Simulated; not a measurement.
C (diamond structure), Σ9 (221) [1-10] symmetric tilt. Bicrystal with two boundaries, best start by a machine-learned potential. The relaxation kept the symmetry of its start, so a lower minimum of less symmetry isn't excluded. Γ-centred 3×9×1 mesh, Fermi-Dirac smearing of 0.05 eV. On the geometry relaxed with PBE (plane waves, PAW), PBE's boundary energy is 1.18 J/m². No spin-orbit coupling.

Question: What does r2SCAN give on the same geometry, and which way does PBE differ? What does the single point cost against one with a GGA (PBEsol)?

Answer: 1.27 J/m²: PBE lies below it by 7 %. The others differ from it by -5 % (LDA), -6 % (PBEsol). A single point costs under twice PBEsol's. r2SCAN is a yardstick, not the exact value, and runs at PBE's lattice, where the bulk stands at -14.8 GPa in LDA, -6.5 GPa in PBEsol, -4.2 GPa in r2SCAN.
